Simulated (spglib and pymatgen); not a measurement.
# Na₂Co(Si₂O₅)₂: a form to analyse

The cell below is in an arbitrary setting: basis, origin, orientation and order of atoms are not standard.

```cif
data_Co2Na4O20Si8
_chemical_formula_sum 'Co2 Na4 O20 Si8'
_space_group_name_H-M_alt 'P 1'
_space_group_IT_number 1
_cell_length_a 7.87492
_cell_length_b 13.87534
_cell_length_c 10.01160
_cell_angle_alpha 71.468
_cell_angle_beta 73.502
_cell_angle_gamma 135.874
loop_
_space_group_symop_operation_xyz
  'x, y, z'
loop_
_atom_site_label
_atom_site_type_symbol
_atom_site_fract_x
_atom_site_fract_y
_atom_site_fract_z
_atom_site_occupancy
Co1 Co 0.60072 0.46387 0.71598 1
Co2 Co 0.12792 0.11627 0.22598 1
Na1 Na 0.92492 0.96237 0.81468 1
Na2 Na 0.58462 0.97337 0.20918 1
Na3 Na 0.80372 0.61777 0.12728 1
Na4 Na 0.14402 0.60677 0.73278 1
O1 O 0.70822 0.68177 0.89698 1
O2 O 0.39592 0.67707 0.22428 1
O3 O 0.52502 0.27947 0.89758 1
O4 O 0.33742 0.07377 0.48968 1
O5 O 0.07282 0.75777 0.58498 1
O6 O 0.75502 0.95357 0.53468 1
O7 O 0.33272 0.90307 0.71768 1
O8 O 0.04282 0.41567 0.07588 1
O9 O 0.85342 0.09767 0.68558 1
O10 O 0.11622 0.22587 0.81568 1
O11 O 0.68582 0.16447 0.86608 1
O12 O 0.02042 0.89837 0.04498 1
O13 O 0.20362 0.30067 0.04438 1
O14 O 0.87522 0.48247 0.25638 1
O15 O 0.08812 0.30917 0.31938 1
O16 O 0.64052 0.27097 0.62258 1
O17 O 0.65582 0.82237 0.35698 1
O18 O 0.97362 0.62657 0.40728 1
O19 O 0.39122 0.50637 0.45228 1
O20 O 0.61242 0.35427 0.12628 1
Si1 Si 0.47572 0.16097 0.85868 1
Si2 Si 0.70792 0.32677 0.23638 1
Si3 Si 0.75862 0.06197 0.56118 1
Si4 Si 0.25292 0.41917 0.08328 1
Si5 Si 0.11802 0.85247 0.66058 1
Si6 Si 0.02072 0.25337 0.70558 1
Si7 Si 0.97002 0.51817 0.38078 1
Si8 Si 0.61062 0.72767 0.28138 1
```

**Question.** Reduce this cell to its standard setting and name the space group.

**Answer.** Triclinic, point group -1, Pearson symbol aP34; the primitive cell holds 34 atoms. Sites, in one of the equivalent choices of origin:

Space group P-1 (No. 2); a = 7.016 Å, b = 7.875 Å, c = 9.883 Å, α = 102.18°, β = 102.25°, γ = 114.84°

```json
[
 {"atom": "Na", "site": "2i", "symmetry": "1", "x": "0.3437", "y": "0.2320", "z": "0.0160"},
 {"atom": "Na", "site": "2i", "symmetry": "1", "x": "0.7382", "y": "0.2752", "z": "0.4215"},
 {"atom": "Co", "site": "2i", "symmetry": "1", "x": "0.2450", "y": "0.3076", "z": "0.4188"},
 {"atom": "Si", "site": "2i", "symmetry": "1", "x": "0.9098", "y": "0.2874", "z": "0.1379"},
 {"atom": "Si", "site": "2i", "symmetry": "1", "x": "0.2346", "y": "0.9277", "z": "0.1979"},
 {"atom": "Si", "site": "2i", "symmetry": "1", "x": "0.3877", "y": "0.6282", "z": "0.2586"},
 {"atom": "Si", "site": "2i", "symmetry": "1", "x": "0.1896", "y": "0.3809", "z": "0.7520"},
 {"atom": "O", "site": "2i", "symmetry": "1", "x": "0.0187", "y": "0.2081", "z": "0.8024"},
 {"atom": "O", "site": "2i", "symmetry": "1", "x": "0.1516", "y": "0.4469", "z": "0.1325"},
 {"atom": "O", "site": "2i", "symmetry": "1", "x": "0.5740", "y": "0.6218", "z": "0.1823"},
 {"atom": "O", "site": "2i", "symmetry": "1", "x": "0.7533", "y": "0.3979", "z": "0.1403"},
 {"atom": "O", "site": "2i", "symmetry": "1", "x": "0.1140", "y": "0.3548", "z": "0.5817"},
 {"atom": "O", "site": "2i", "symmetry": "1", "x": "0.4266", "y": "0.5979", "z": "0.4160"},
 {"atom": "O", "site": "2i", "symmetry": "1", "x": "0.9363", "y": "0.2091", "z": "0.2728"},
 {"atom": "O", "site": "2i", "symmetry": "1", "x": "0.2146", "y": "0.8961", "z": "0.0222"},
 {"atom": "O", "site": "2i", "symmetry": "1", "x": "0.6049", "y": "0.1578", "z": "0.7305"},
 {"atom": "O", "site": "2i", "symmetry": "1", "x": "0.3447", "y": "0.1608", "z": "0.2805"}
]
```

The structure is the DFT-relaxed one (GGA, GGA+U or r2SCAN) of Materials Project entry mp-18096. Analysis: spglib and pymatgen, 0.01 Å.
